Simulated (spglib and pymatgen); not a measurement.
This cell was written in a non-standard basis with a shifted origin.

```yaml
crystal:
  lattice:
    - [3.71392, -4.35992, -0.69303]
    - [-1.60434, 3.52609, 5.67262]
    - [-0.34090, -2.64555, 3.24525]
  atoms:
    - { symbol: H, position: [0.54258, 0.79941, 0.30771] }
    - { symbol: H, position: [0.19850, 0.29941, 0.84081] }
    - { symbol: Lu, position: [0.85097, 0.34173, 0.44930] }
    - { symbol: Lu, position: [0.97475, 0.84173, 0.61458] }
    - { symbol: O, position: [0.11155, 0.84370, 0.04734] }
    - { symbol: O, position: [0.60741, 0.84704, 0.02697] }
    - { symbol: O, position: [0.71811, 0.34370, 0.01260] }
    - { symbol: O, position: [0.22893, 0.34704, 0.02629] }
```

**Question.** Reduce this cell to its standard setting and name the space group.

**Answer.** Monoclinic, point group 2, Pearson symbol mP8; the primitive cell holds 8 atoms. Sites, in one of the equivalent choices of origin:

Space group P2₁ (No. 4); a = 4.2008 Å, b = 3.5064 Å, c = 5.7691 Å, α = γ = 90.00°, β = 109.32°

```csv
atom,site,symmetry,x,y,z
Lu,2a,1,0.3326,0.2275,0.1881
H,2a,1,0.0165,0.6851,0.4220
O,2a,1,0.7674,0.2294,0.0533
O,2a,1,0.2497,0.7328,0.4392
```

The structure is the DFT-relaxed one (GGA, GGA+U or r2SCAN) of Materials Project entry mp-625367. Worked out with spglib and pymatgen to 0.01 Å.
